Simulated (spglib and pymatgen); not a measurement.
## Ho(CoGe)6 in P6/mmm

Space group P6/mmm (No. 191); a = 5.085 Å, b = 5.085 Å, c = 7.866 Å, α = 90.00°, β = 90.00°, γ = 120.00°

```tsv
atom	site	symmetry	x	y	z
Ho	1a	6/mmm	0.0000	0.0000	0.0000
Co	6i	2mm	0.5000	0.5000	0.2506
Ge	2c	-6m2	0.3333	0.6667	0.0000
Ge	2d	-6m2	0.3333	0.6667	0.5000
Ge	2e	6mm	0.0000	0.0000	0.3444
```

Question: What layers does a cut along (101) meet, and what is the surface unit cell?

Answer: Surface mesh 5.085 Å × 9.367 Å, angle 105.8°, area 45.84 Å². The stacking repeats (up to a lateral shift) every 3.843 Å. Layers (atoms within 0.1 Å grouped), per mesh:

```
layer  height (Å)  atoms  gap to next (Å)
-----  ----------  -----  ---------------
1            0.02    Ge2             0.34
2            0.36    Co3             0.32
3            0.68     Ge             0.64
4            1.32     Ho             0.64
5            1.96     Ge             0.32
6            2.28    Co3             0.34
7            2.63    Ge2             1.24
```

Coordinates from mp-1104175 of the Materials Project (computed, not measured). (spglib and pymatgen; tolerance 0.01 Å.)
